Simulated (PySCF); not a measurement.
Gas-phase reaction: B2O → 2 B + O

Method: PySCF energies plus ideal-gas RRHO corrections (1 bar). Table values come from the NASA 1993 polynomials. After a fit of one offset per element over all species, the range-separated, M06-2X, PBE0/def2-QZVP and CCSD(T)/def2-TZVPP enthalpies, where run, lie to one side of the table for B2O (+77 kJ/mol): a fault of the table's entry, another state or a shared error of the levels is possible; this was not checked at source. † marks an energy on the PBE0/def2-TZVP geometry and frequencies. Open shells (unrestricted): B (multiplicity 2), O (multiplicity 3); the rest are closed-shell singlets. Spin-orbit splitting is ignored; it lowers the true energy and changes the entropy of B, O. B3LYP is the form with VWN-RPA correlation. For this reaction the table lies outside the span of B3LYP, CCSD(T), M06-2X, MP2, PBE0, r2SCAN, ωB97M-V, ωB97X-V in their largest bases here; which side is off was not settled. Strong static correlation: B2O. The table's entry may be an old estimate for B2O (not checked at source).

PBE/def2-TZVP† gives ΔH°(298 K) = 1244.1 kJ.

Task: What does B3LYP/def2-TZVP† give, and where does the table lie?

Result: B3LYP/def2-TZVP†: 1200.6 kJ. Table: 1272.9 kJ.
